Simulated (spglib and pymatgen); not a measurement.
## LaSi3Os structure problem

An unreduced description of a crystal follows.

```yaml
crystal:
  lattice:
    - [-4.28587, 0.00000, 9.97989]
    - [0.00000, 0.00000, -9.97989]
    - [2.14294, -2.14294, 4.98994]
  atoms:
    - { symbol: La, position: [0.07959, 0.31342, 0.02908] }
    - { symbol: Os, position: [0.07959, 0.65663, 0.02908] }
    - { symbol: Si, position: [0.57959, 0.05156, 0.02908] }
    - { symbol: Si, position: [0.07959, 0.89273, 0.02908] }
    - { symbol: Si, position: [0.57959, 0.55156, 0.02908] }
```

**Question.** Find the space group, the conventional cell and the occupied Wyckoff positions.

**Answer.** Tetragonal, point group 4mm, Pearson symbol tI10; the primitive cell holds 5 atoms. Sites, in one of the equivalent choices of origin:

Space group I4mm (No. 107); a = b = 4.286 Å, c = 9.980 Å, α = β = γ = 90.00°

```csv
atom,site,symmetry,x,y,z
La,2a,4mm,0.0000,0.0000,0.9986
Si,2a,4mm,0.0000,0.0000,0.4193
Si,4b,2mm.,0.0000,0.5000,0.2604
Os,2a,4mm,0.0000,0.0000,0.6553
```

Structure: Materials Project mp-1069882, relaxed with DFT. By spglib and pymatgen, symprec 0.01 Å.
